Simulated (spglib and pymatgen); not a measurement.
Sm3BWO9: a form to analyse

A powder of Sm₃BWO₉ is hexagonal.

Simulated powder pattern, Cu Kα, λ = 1.54184 Å (kinematic, ideal powder, no thermal factors, no anomalous dispersion; the 18 strongest lines at most, above 1 %, up to 2θ = 90°):

```tsv
2θ (°)	I/Imax (%)
19.93	11
23.59	19
26.06	90
28.67	100
31.38	19
32.43	24
35.44	26
35.71	25
43.25	21
45.75	26
46.42	16
49.01	30
54.10	13
55.08	14
55.56	17
55.67	35
63.98	18
75.40	11
```

Q: What lattice and cell parameters give these lines?

A: Centring P, a = 8.7091 Å, b = 8.7091 Å, c = 5.5215 Å, α = 90.00°, β = 90.00°, γ = 120.00°. Lines: 19.93° (1 0 -1 1), 23.59° (2 0 -2 0), 26.06° (1 1 -2 1), 28.67° (2 0 -2 1), 31.38° (1 2 -3 0)+(2 1 -3 0), 32.43° (0002), 35.44° (2 1 -3 1)+(1 2 -3 1), 35.71° (3 0 -3 0), 43.25° (1 3 -4 0)+(3 1 -4 0), 45.75° (1 2 -3 2)+(2 1 -3 2), 46.42° (1 3 -4 1)+(3 1 -4 1), 49.01° (3 0 -3 2), 54.10° (1 1 -2 3), 55.08° (1 3 -4 2)+(3 1 -4 2), 55.56° (2 0 -2 3), 55.67° (3 2 -5 1)+(2 3 -5 1), 63.98° (5 0 -5 1), 75.40° (3 2 -5 3)+(2 3 -5 3). The structure behind the pattern has space group P6₃ (No. 173); the lines alone need not fix it.

Structure: Materials Project mp-561186, relaxed with DFT. Worked out with spglib and pymatgen to 0.01 Å.
